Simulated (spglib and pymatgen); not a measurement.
# LaAsO4: a form to analyse

```cif
data_As4La4O16
_chemical_formula_sum 'La4 As4 O16'
_space_group_name_H-M_alt 'I41/a :1'
_space_group_IT_number 88
_space_group_name_Hall 'I 4bw -1bw'
_cell_length_a 5.19498
_cell_length_b 5.19498
_cell_length_c 11.84342
_cell_angle_alpha 90.000
_cell_angle_beta 90.000
_cell_angle_gamma 90.000
loop_
_space_group_symop_operation_xyz
  'x, y, z'
  '-y, x+1/2, z+1/4'
  '-x+1/2, -y+1/2, z+1/2'
  'y+1/2, -x, z+3/4'
  '-x, -y+1/2, -z+1/4'
  'y, -x, -z'
  'x+1/2, y, -z+3/4'
  '-y+1/2, x+1/2, -z+1/2'
  'x+1/2, y+1/2, z+1/2'
  '-y+1/2, x, z+3/4'
  '-x, -y, z'
  'y, -x+1/2, z+1/4'
  '-x+1/2, -y, -z+3/4'
  'y+1/2, -x+1/2, -z+1/2'
  'x, y+1/2, -z+1/4'
  '-y, x, -z'
loop_
_atom_site_label
_atom_site_type_symbol
_atom_site_symmetry_multiplicity
_atom_site_Wyckoff_symbol
_atom_site_fract_x
_atom_site_fract_y
_atom_site_fract_z
_atom_site_occupancy
La1 La 4 a 0.00000 0.00000 0.00000 1
As1 As 4 b 0.00000 0.00000 0.50000 1
O1 O 16 f 0.25573 0.36923 0.07693 1
```

Q: Treat the ions as point charges La +3, As +5, O -2: what are the Madelung potentials and the lattice sum per formula unit?

A: Ewald energy -284.60 eV per LaAsO4 (-27459 kJ/mol). Potentials: La (4a) -30.08 V, As (4b) -55.08 V, O (16f) 25.45 V (zero of potential: the cell average). This is the point-charge term alone, without repulsion, polarisation or covalency.

Structure: Materials Project mp-1095309, relaxed with DFT. (spglib and pymatgen; tolerance 0.01 Å.)
